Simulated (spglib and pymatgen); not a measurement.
Gd$_{2}$O$_{3}$: one structure

Space group Ia-3 (No. 206); a = b = c = 10.8060 Å, α = β = γ = 90.00°

```json
[
 {"atom": "Gd", "site": "8b", "symmetry": ".-3.", "x": "0.2500", "y": "0.2500", "z": "0.2500"},
 {"atom": "Gd", "site": "24d", "symmetry": "2..", "x": "0.0000", "y": "0.2500", "z": "0.4683"},
 {"atom": "O", "site": "48e", "symmetry": "1", "x": "0.1093", "y": "0.3491", "z": "0.1206"}
]
```

Primitive lattice vectors (Å):
```
-5.4030   5.4030   5.4030
 5.4030  -5.4030   5.4030
 5.4030   5.4030  -5.4030
```

Q: Give the reciprocal lattice vectors (with 2π) and the volume of the Brillouin zone.

A: rows in 1/Å:
```
0.0000  0.5815  0.5815
0.5815  0.0000  0.5815
0.5815  0.5815  0.0000
```

Zone volume 0.3932 Å⁻³.

Q: Reduce the Γ-centred 6×6×6 Monkhorst–Pack mesh by symmetry and time reversal: how many points are left?

A: 18 of 216.

Q: Which high-symmetry points and path would a band plot use?

A: Several could match; the one computed here: the path of Hinuma et al. (seekpath, lattice type cI1): Γ–H, H–N, N–Γ, Γ–P, P–H, P–N.

```tsv
point	k1	k2	k3
Γ	0.0000	0.0000	0.0000
H	0.5000	-0.5000	0.5000
N	0.0000	0.0000	0.5000
P	0.2500	0.2500	0.2500
```

Structure: Materials Project mp-504886, relaxed with DFT. Worked out with spglib and pymatgen to 0.01 Å.
